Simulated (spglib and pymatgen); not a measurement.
Space group P6₃ (No. 173); a = b = 10.3010 Å, c = 6.1886 Å, α = β = 90.00°, γ = 120.00°

```json
[
 {"atom": "La", "site": "6c", "symmetry": "1", "x": "0.3961", "y": "0.2592", "z": "0.2495"},
 {"atom": "Lu", "site": "2a", "symmetry": "3..", "x": "0.0000", "y": "0.0000", "z": "0.0185"},
 {"atom": "Be", "site": "2b", "symmetry": "3..", "x": "0.3333", "y": "0.6667", "z": "0.1607"},
 {"atom": "S", "site": "6c", "symmetry": "1", "x": "0.0806", "y": "0.2366", "z": "0.2699"},
 {"atom": "S", "site": "6c", "symmetry": "1", "x": "0.1161", "y": "0.5965", "z": "0.0285"},
 {"atom": "S", "site": "2b", "symmetry": "3..", "x": "0.6667", "y": "0.3333", "z": "0.0091"}
]
```

**Question.** List all atoms of the conventional cell.

**Answer.** 24 atoms, in fractional coordinates:

```
atom       x       y       z
----  ------  ------  ------
La    0.1369  0.3961  0.7495
La    0.2592  0.8631  0.7495
La    0.3961  0.2592  0.2495
La    0.6039  0.7408  0.7495
La    0.7408  0.1369  0.2495
La    0.8631  0.6039  0.2495
Lu    0.0000  0.0000  0.0185
Lu    0.0000  0.0000  0.5185
Be    0.3333  0.6667  0.1607
Be    0.6667  0.3333  0.6607
S     0.0806  0.2366  0.2699
S     0.1560  0.9194  0.2699
S     0.2366  0.1560  0.7699
S     0.7634  0.8440  0.2699
S     0.8440  0.0806  0.7699
S     0.9194  0.7634  0.7699
S     0.1161  0.5965  0.0285
S     0.4035  0.5196  0.0285
S     0.4804  0.8839  0.0285
S     0.5196  0.1161  0.5285
S     0.5965  0.4804  0.5285
S     0.8839  0.4035  0.5285
S     0.3333  0.6667  0.5091
S     0.6667  0.3333  0.0091
```

Structure: Materials Project mp-1190796, relaxed with DFT. Worked out with spglib and pymatgen to 0.01 Å.
